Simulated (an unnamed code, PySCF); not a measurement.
C4H4OSi, SMILES C#C[SiH](O)C#C.

Geometry optimised at TPSSh-D3(BJ)/def2-SVP. The structure was generated by enumeration, and PubChem lists no compound with its InChIKey, so it may never have been made. Other conformers were not sampled.

Vertical ionisation energy (IE) and electron affinity (EA) in eV. Rows of orbital energies are one-electron estimates. Where ΔSCF, EOM or ADC give a negative EA the extra electron is unbound and the value depends on the basis.

```tsv
level	IE	EA
−ε(HOMO), −ε(LUMO), r2SCAN/def2-TZVP (PySCF)	7.23	1.67
−ε(HOMO), −ε(LUMO), PBE/def2-TZVP (PySCF)	6.99	1.91
ΔSCF, PBE0/def2-SVPD (unnamed code), final states of multiplicity 2 and 2	10.20	-0.56
ΔSCF, PBE/def2-SVPD (unnamed code), final states of multiplicity 2 and 2	___	___
```

Question: Complete the blanks. (Estimate from the structure and the level; the computed values follow.)

Answer: 
- ΔSCF, PBE/def2-SVPD (unnamed code), final states of multiplicity 2 and 2, IE: 9.80
- ΔSCF, PBE/def2-SVPD (unnamed code), final states of multiplicity 2 and 2, EA: -0.38

Question: What vertical singlet–triplet gap does ΔSCF give with PBE0/def2-SVPD (unnamed code) and with PBE/def2-SVPD (unnamed code)? (Estimate from the structure and the level; the computed values follow.)

Answer: 4.87 and 4.81 eV (triplet above singlet where positive).
